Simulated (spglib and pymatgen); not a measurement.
```yaml
crystal:
  lattice:
    - [-2.40881, 2.40881, 5.85353]
    - [2.40881, -2.40881, 5.85353]
    - [2.40881, 2.40881, -5.85353]
  atoms:
    - { symbol: Ba, position: [0.99738, 0.99738, 0.00000] }
    - { symbol: In, position: [0.73808, 0.23808, 0.50000] }
    - { symbol: In, position: [0.23808, 0.73808, 0.50000] }
    - { symbol: In, position: [0.39890, 0.39890, 0.00000] }
    - { symbol: Pt, position: [0.62757, 0.62757, 0.00000] }
```

Problem. Write the same structure as an XYZ file.

Solution. 
```xyz
5
Lattice="-2.4088 2.4088 5.8535 2.4088 -2.4088 5.8535 2.4088 2.4088 -5.8535" Properties=species:S:1:pos:R:3 pbc="T T T"
Ba     0.0000     0.0000    11.6764
In     0.0000     2.4088     2.7872
In     2.4088     0.0000     2.7872
In     0.0000     0.0000     4.6699
Pt     0.0000     0.0000     7.3470
```

The structure is the DFT-relaxed one (GGA, GGA+U or r2SCAN) of Materials Project entry mp-1227995. (spglib and pymatgen; tolerance 0.01 Å.)
